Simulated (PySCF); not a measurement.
Gas-phase reaction: 2 CH2ClF + 2 C2HF5 + C ⇌ 2 C2H3Cl + 3 CF4

Computed with PySCF and rigid-rotor harmonic-oscillator thermochemistry at 1 bar. † marks an energy on the PBE0/def2-TZVP geometry and frequencies. CCSD(T) freezes the core. Open shells (unrestricted): C (multiplicity 3); the rest are closed-shell singlets. Spin-orbit splitting is ignored; it lowers the true energy and changes the entropy of C. B3LYP is the form with VWN-RPA correlation. CCSD(T) isn't extrapolated to the basis-set limit.

```json
[
 {"level": "B3LYP/def2-TZVP†", "ΔH°(298 K), kJ": "[?]"},
 {"level": "CCSD(T)/def2-SVP†", "ΔH°(298 K), kJ": "[?]"},
 {"level": "HF/def2-TZVP†", "ΔH°(298 K), kJ": "-557"},
 {"level": "PBE0/def2-SVP†", "ΔH°(298 K), kJ": "-769"},
 {"level": "r2SCAN/def2-TZVP†", "ΔH°(298 K), kJ": "-724"}
]
```

Some entries are withheld; supply them.


- B3LYP/def2-TZVP†, ΔH°(298 K), kJ: -710
- CCSD(T)/def2-SVP†, ΔH°(298 K), kJ: -742
